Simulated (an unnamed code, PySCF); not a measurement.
Caution: the restricted solution is unstable towards spin-unrestricted or complex orbitals, so a lower solution exists and this singlet may not be the ground state. This singlet is an excited state, 0.62 eV above the relaxed triplet at the level frozen-core CCSD(T)/cc-pVTZ // PBE0-D3(BJ)/def2-TZVP (unnamed code).

```xyz
5

Al    -0.7951     0.0365     0.0076
C      1.0482    -0.0478    -0.0119
Cl     2.6532    -0.1221    -0.0133
H     -1.5190    -1.3658    -0.0535
H     -1.3873     1.4992     0.0711
```

Charge 0, multiplicity 1.

### Question
Give the Mulliken and meta-Löwdin atomic charges from PBE0-D3(BJ)/def2-TZVP run with PySCF.

### Answer

```tsv
atom	Mulliken (e)	meta-Löwdin (e)
Al1	0.29	0.31
C2	-0.23	-0.33
Cl3	0.11	0.24
H4	-0.08	-0.11
H5	-0.08	-0.11
```
